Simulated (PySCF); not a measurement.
Gas-phase reaction: 3 SnF₂ + 4 HBr = SnBr₄ + 2 SnH₂F₂ + 2 F

Method: PySCF energies (xtb for GFN2) plus ideal-gas RRHO corrections (1 bar). † marks an energy on the PBE0/def2-TZVP geometry and frequencies; other levels use their own. MP2 and CCSD(T) freeze the core. Open shells (unrestricted): F (multiplicity 2); the rest are closed-shell singlets. GFN2 has no spin-polarisation term. Spin-orbit splitting is ignored; it lowers the true energy and changes the entropy of F. Sn: scalar-relativistic def2 core potential, no spin-orbit coupling. Br: all electrons, no relativistic terms. SnH₂F₂: computed as isolated molecules; such fragments, hydroxides, amides, oligomers or adducts are transient or little studied in the gas. MP2 isn't extrapolated to the basis-set limit. CCSD(T) isn't extrapolated to the basis-set limit.

| level | ΔH°(298 K), kJ |
|---|---|
| CCSD(T)/def2-SVP† | ? |
| GFN2-xTB | 956 |
| M06-2X/def2-TZVP† | 533 |
| MP2/def2-SVP† | 513 |
| MP2/def2-TZVPP† | ? |
| PBE/def2-SVP | 659 |
| PBE/def2-TZVP† | ? |
| PBE0/def2-SVP† | 549 |
| r2SCAN/def2-TZVP† | 575 |
| LDA/def2-TZVP† | ? |
| ωB97M-V/def2-TZVP† | 581 |

**Question.** Some entries are withheld; supply them.

**Answer.** 
- CCSD(T)/def2-SVP†, ΔH°(298 K), kJ: 509
- MP2/def2-TZVPP†, ΔH°(298 K), kJ: 618
- PBE/def2-TZVP†, ΔH°(298 K), kJ: 683
- LDA/def2-TZVP†, ΔH°(298 K), kJ: 718
